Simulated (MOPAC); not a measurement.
Job for MOPAC: PM6 on C2H6BBr (SMILES CCBBr), a point of a torsion scan.

```
PM6 1SCF PRECISE CHARGE=0 THREADS=1
C2H6BBr

C     -0.78533949 1     0.79261407 1    -0.09328680 1
C     -0.33256454 1    -0.68555657 1    -0.09096115 1
B     -1.44631455 1    -1.56373275 1     0.59908355 1
Br    -1.57599054 1    -1.60110412 1     2.45647448 1
H     -0.60873525 1     1.24666672 1     0.87947014 1
H     -1.84006405 1     0.88457913 1    -0.34382597 1
H     -0.21263474 1     1.35494016 1    -0.82785938 1
H      0.63285079 1    -0.73703203 1     0.41829537 1
H     -0.16584040 1    -0.99185782 1    -1.12629294 1
H     -2.25069209 1    -2.15635962 1    -0.01457459 1
```

Program output:

```
*******************************************************************************
 **                                                                           **
 **                              MOPAC v23.2.5                                **
 **                                                                           **
 *******************************************************************************
 ** MOPAC's Digital Object Identifier: https://doi.org/10.5281/zenodo.6511958 **
 **                                                                           **
 ** Please cite the open-source release paper for use of this MOPAC version:  **
 ** J. E. Moussa and J. J. P. Stewart (2026)                                  **
 ** MOPAC: An open-source semiempirical molecular orbital program             **
 ** J. Open Source Softw., 11(119), 8025, https://doi.org/10.21105/joss.08025 **
 *******************************************************************************

                              PM6 CALCULATION RESULTS

 *******************************************************************************
 *  PM6        - The PM6 Hamiltonian to be used
 *
 *
 *
 *                 CHARGE ON SYSTEM = 0
 *
 *
 *
 *  PRECISE    - TIGHTER CRITERIA TO BE USED
 *  1SCF       - DO 1 SCF AND THEN STOP
 *  THREADS=1  - MULTI-THREADING NOT USED
 *  T=         - A TIME OF 172800.0 SECONDS REQUESTED
 *  DUMP=N     - RESTART FILE WRITTEN EVERY 7200.0 SECONDS REQUESTED
 *******************************************************************************
PM6 1SCF PRECISE CHARGE=0 THREADS=1
 C2H6BBr

   ATOM   CHEMICAL          X               Y               Z
  NUMBER   SYMBOL      (ANGSTROMS)     (ANGSTROMS)     (ANGSTROMS)

     1       C         -0.78533949  *   0.79261407  *  -0.09328680  *
     2       C         -0.33256454  *  -0.68555657  *  -0.09096115  *
     3       B         -1.44631455  *  -1.56373275  *   0.59908355  *
     4      Br         -1.57599054  *  -1.60110412  *   2.45647448  *
     5       H         -0.60873525  *   1.24666672  *   0.87947014  *
     6       H         -1.84006405  *   0.88457913  *  -0.34382597  *
     7       H         -0.21263474  *   1.35494016  *  -0.82785938  *
     8       H          0.63285079  *  -0.73703203  *   0.41829537  *
     9       H         -0.16584040  *  -0.99185782  *  -1.12629294  *
    10       H         -2.25069209  *  -2.15635962  *  -0.01457459  *



          CARTESIAN COORDINATES

    NO.       ATOM           X           Y           Z

     1         C         -0.7853      0.7926     -0.0933
     2         C         -0.3326     -0.6856     -0.0910
     3         B         -1.4463     -1.5637      0.5991
     4        Br         -1.5760     -1.6011      2.4565
     5         H         -0.6087      1.2467      0.8795
     6         H         -1.8401      0.8846     -0.3438
     7         H         -0.2126      1.3549     -0.8279
     8         H          0.6329     -0.7370      0.4183
     9         H         -0.1658     -0.9919     -1.1263
    10         H         -2.2507     -2.1564     -0.0146

 General Reference for PM6:
 "Optimization of Parameters for Semiempirical Methods V: Modification of NDDO Approximations
 and Application to 70 Elements", J. J. P. Stewart, J. Mol. Mod., 13, 1173-1213 (2007)
 URL: https://link.springer.com/article/10.1007/s00894-007-0233-4

           Empirical Formula: C2 H6 B Br  =    10 atoms



      MOLECULAR POINT GROUP   :   C1


      RHF CALCULATION, NO. OF DOUBLY OCCUPIED LEVELS = 12


 -------------------------------------------------------------------------------
 PM6 1SCF PRECISE CHARGE=0 THREADS=1
 C2H6BBr



     1SCF WAS SPECIFIED, SO BFGS WAS NOT USED
     SCF FIELD WAS ACHIEVED


                              PM6 CALCULATION
                                                       MOPAC v23.2.5 Linux




          FINAL HEAT OF FORMATION =        -22.67632 KCAL/MOL =     -94.87773 KJ/MOL


          COSMO AREA              =        120.10 SQUARE ANGSTROMS
          COSMO VOLUME            =        108.62 CUBIC ANGSTROMS

          IONIZATION POTENTIAL    =         10.103124 EV
          HOMO LUMO ENERGIES (EV) =        -10.103 -0.442
          NO. OF FILLED LEVELS    =         12
          MOLECULAR WEIGHT        =        120.7834         POINT GROUP:  C1

          MOLECULAR DIMENSIONS (Angstroms)

            Atom       Atom       Distance
            H     7   Br     4     4.62426
            H     5    H    10     3.31322
            H     6    H     8     2.91967


          SCF CALCULATIONS        =          1





   ATOM   CHEMICAL          X               Y               Z
  NUMBER   SYMBOL      (ANGSTROMS)     (ANGSTROMS)     (ANGSTROMS)

     1       C         -0.78533949  *   0.79261407  *  -0.09328680  *
     2       C         -0.33256454  *  -0.68555657  *  -0.09096115  *
     3       B         -1.44631455  *  -1.56373275  *   0.59908355  *
     4      Br         -1.57599054  *  -1.60110412  *   2.45647448  *
     5       H         -0.60873525  *   1.24666672  *   0.87947014  *
     6       H         -1.84006405  *   0.88457913  *  -0.34382597  *
     7       H         -0.21263474  *   1.35494016  *  -0.82785938  *
     8       H          0.63285079  *  -0.73703203  *   0.41829537  *
     9       H         -0.16584040  *  -0.99185782  *  -1.12629294  *
    10       H         -2.25069209  *  -2.15635962  *  -0.01457459  *

                             CARTESIAN COORDINATES

   1    C       -0.785339490     0.792614070    -0.093286800
   2    C       -0.332564540    -0.685556570    -0.090961150
   3    B       -1.446314550    -1.563732750     0.599083550
   4   Br       -1.575990540    -1.601104120     2.456474480
   5    H       -0.608735250     1.246666720     0.879470140
   6    H       -1.840064050     0.884579130    -0.343825970
   7    H       -0.212634740     1.354940160    -0.827859380
   8    H        0.632850790    -0.737032030     0.418295370
   9    H       -0.165840400    -0.991857820    -1.126292940
  10    H       -2.250692090    -2.156359620    -0.014574590


           Empirical Formula: C2 H6 B Br  =    10 atoms



      MOLECULAR POINT GROUP   :   C1


                  EIGENVALUES
 -27.50386 -27.14206 -21.86865 -17.40374 -15.69766 -14.62172 -13.19799 -12.87671
 -12.03003 -11.32502 -11.15682 -10.10312  -0.44208  -0.08702   3.16647   4.09181
   5.05118   5.55996   5.69247   6.01593   6.51720   6.65289 113.98365 114.02025
 114.11038 114.17571 114.19587


              NET ATOMIC CHARGES AND DIPOLE CONTRIBUTIONS

  ATOM NO.   TYPE          CHARGE      No. of ELECS.   s-Pop       p-Pop       d-Pop
    1          C          -0.424344        4.4243     1.07699     3.34735
    2          C          -0.380475        4.3805     1.09662     3.28385
    3          B           0.182439        2.8176     1.09829     1.71927
    4         Br          -0.190274        7.1903     1.97272     5.21288     0.00468
    5          H           0.152389        0.8476     0.84761
    6          H           0.145535        0.8545     0.85446
    7          H           0.148032        0.8520     0.85197
    8          H           0.152835        0.8472     0.84716
    9          H           0.145773        0.8542     0.85423
   10          H           0.068091        0.9319     0.93191
 DIPOLE           X         Y         Z       TOTAL
 POINT-CHG.     0.111     0.284    -2.035     2.058
 HYBRID         0.278     0.255     0.603     0.711
 SUM            0.389     0.539    -1.432     1.579


          ATOMIC ORBITAL ELECTRON POPULATIONS

     Atom    s        px        py        pz      x^2-y^2     xz        z^2       yz        xy
    1  C   1.07699   1.15528   1.01874   1.17333
    2  C   1.09662   1.12084   1.01957   1.14343
    3  B   1.09829   0.62644   0.42450   0.66833
    4 Br   1.97272   1.93969   1.90848   1.36471   0.00008   0.00128   0.00228   0.00096   0.00008
    5  H   0.84761
    6  H   0.85446
    7  H   0.85197
    8  H   0.84716
    9  H   0.85423
   10  H   0.93191

 **********************
 *                    *
 * JOB ENDED NORMALLY *
 *                    *
 **********************




 == MOPAC DONE ==
```

The run finished.

Cost: about 0.04 core-seconds (a rough figure).
